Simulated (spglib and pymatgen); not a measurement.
NdCdAu: a form to analyse

```yaml
crystal:
  lattice:
    - [7.80918, 0.00000, 0.00000]
    - [-3.90459, 6.76295, 0.00000]
    - [0.00000, 0.00000, 4.10930]
  atoms:
    - { symbol: Nd, position: [0.59282, 0.00000, 0.00000] }
    - { symbol: Nd, position: [0.40718, 0.40718, 0.00000] }
    - { symbol: Nd, position: [0.00000, 0.59282, 0.00000] }
    - { symbol: Cd, position: [0.25281, 0.00000, 0.50000] }
    - { symbol: Cd, position: [0.74719, 0.74719, 0.50000] }
    - { symbol: Cd, position: [0.00000, 0.25281, 0.50000] }
    - { symbol: Au, position: [0.33333, 0.66667, 0.50000] }
    - { symbol: Au, position: [0.66667, 0.33333, 0.50000] }
    - { symbol: Au, position: [0.00000, 0.00000, 0.00000] }
```

Q: Determine the space group and list the independent atoms.

A: Hexagonal, point group -6m2, Pearson symbol hP9; the primitive cell holds 9 atoms. Sites, in one of the equivalent choices of origin:

Space group P-62m (No. 189); a = 7.809 Å, b = 7.809 Å, c = 4.109 Å, α = 90.00°, β = 90.00°, γ = 120.00°

```json
[
 {"atom": "Nd", "site": "3f", "symmetry": "m2m", "x": "0.0000", "y": "0.5928", "z": "0.0000"},
 {"atom": "Cd", "site": "3g", "symmetry": "m2m", "x": "0.7472", "y": "0.7472", "z": "0.5000"},
 {"atom": "Au", "site": "2d", "symmetry": "-6..", "x": "0.3333", "y": "0.6667", "z": "0.5000"},
 {"atom": "Au", "site": "1a", "symmetry": "-62m", "x": "0.0000", "y": "0.0000", "z": "0.0000"}
]
```

Coordinates from mp-1209833 of the Materials Project (computed, not measured). By spglib and pymatgen, symprec 0.01 Å.
